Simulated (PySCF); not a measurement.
Gas-phase reaction: GaH + Cl2 → GaHCl2

Method: PySCF energies (xtb for GFN2) plus ideal-gas RRHO corrections (1 bar). † marks an energy on the PBE0/def2-TZVP geometry and frequencies; other levels use their own. MP2 freezes the core. 6-31G* has spherical d functions here. All species are closed-shell singlets. B3LYP is the form with VWN-RPA correlation. Ga: all electrons, no relativistic terms. GaH, GaHCl2: computed as isolated molecules; such fragments, hydroxides, amides, oligomers or adducts are transient or little studied in the gas. MP2 isn't extrapolated to the basis-set limit; its ΔH°(298 K) is -544.7 kJ in def2-SVP and -524.5 kJ in def2-TZVPP. The harmonic model lacks anharmonicity and excited electronic states, which grow with temperature; levels with a mode under 35 cm⁻¹ are left out.

ΔH° and ΔS° at 298 K: B3LYP/6-31G* -455 kJ, -122 J/K; B3LYP/def2-TZVP† -450 kJ, -122 J/K; GFN2-xTB -433 kJ, -121 J/K; MP2/def2-SVP† -545 kJ, -122 J/K; MP2/def2-TZVPP† -524 kJ, -122 J/K.

With the heat capacities included, give log10 K (1 bar) at 500, 1000, 1200, 1400, 1600 K from B3LYP/6-31G*, B3LYP/def2-TZVP†, GFN2-xTB, MP2/def2-SVP†, MP2/def2-TZVPP†.


| T (K) | B3LYP/6-31G* | B3LYP/def2-TZVP† | GFN2-xTB | MP2/def2-SVP† | MP2/def2-TZVPP† |
|---|---|---|---|---|---|
| 500 | 41.2 | 40.6 | 38.9 | 50.5 | 48.4 |
| 1000 | 17.5 | 17.2 | 16.4 | 22.2 | 21.1 |
| 1200 | 13.6 | 13.3 | 12.6 | 17.4 | 16.6 |
| 1400 | 10.8 | 10.6 | 9.9 | 14.1 | 13.3 |
| 1600 | 8.7 | 8.5 | 8.0 | 11.6 | 10.9 |
